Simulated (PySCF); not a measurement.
Gas-phase reaction: 2 WF₅OH + 3 WO₂(OH)₂ → 5 WO₂F₂ + 4 H₂O

Energies from PySCF, thermal terms from the rigid-rotor harmonic-oscillator model, ideal gas at 1 bar. † marks an energy on the PBE0/def2-TZVP geometry and frequencies; other levels use their own. MP2 freezes the core. All species are closed-shell singlets. W: scalar-relativistic def2 core potential, no spin-orbit coupling. WF₅OH, WO₂F₂: computed as isolated molecules; such fragments, hydroxides, amides, oligomers or adducts are transient or little studied in the gas. MP2 isn't extrapolated to the basis-set limit.

```
level               ΔH°(298 K), kJ
------------------  --------------
M06-2X/def2-TZVP†                …
MP2/def2-SVP†                   54
PBE/def2-SVP                     …
PBE0/def2-SVP†                 301
LDA/def2-TZVP†                 436
ωB97M-V/def2-TZVP†               …
ωB97X-V/def2-TZVP†             253
```

Q: Some entries are withheld; supply them.

A: 
- M06-2X/def2-TZVP†, ΔH°(298 K), kJ: 249
- PBE/def2-SVP, ΔH°(298 K), kJ: 304
- ωB97M-V/def2-TZVP†, ΔH°(298 K), kJ: 258
